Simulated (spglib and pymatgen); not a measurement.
Space group P-6m2 (No. 187); a = b = 4.004 Å, c = 3.903 Å, α = β = 90.00°, γ = 120.00°

| atom | site | symmetry | x | y | z |
|---|---|---|---|---|---|
| Dy | 1f | -6m2 | 0.6667 | 0.3333 | 0.5000 |
| Ni | 1c | -6m2 | 0.3333 | 0.6667 | 0.0000 |
| As | 1a | -6m2 | 0.0000 | 0.0000 | 0.0000 |

The cell is strained by +3 % along [111]; perpendicular directions and fractional coordinates are kept.

Give the symmetry of the changed crystal and its independent sites.

Monoclinic, point group 2 (order 2, from 12), Pearson symbol mS6. Geometry alone; nothing is said of energy. Sites in one of the equivalent settings:

Space group C2 (No. 5); a = 4.067 Å, b = 6.936 Å, c = 3.961 Å, α = 90.00°, β = 91.69°, γ = 90.00°

| atom | site | symmetry | x | y | z |
|---|---|---|---|---|---|
| Dy | 2b | 2 | 0.5000 | 0.1667 | 0.5000 |
| Ni | 2a | 2 | 0.0000 | 0.3333 | 0.0000 |
| As | 2a | 2 | 0.0000 | 0.0000 | 0.0000 |

Structure: Materials Project mp-1206668, relaxed with DFT. By spglib and pymatgen, symprec 0.01 Å.
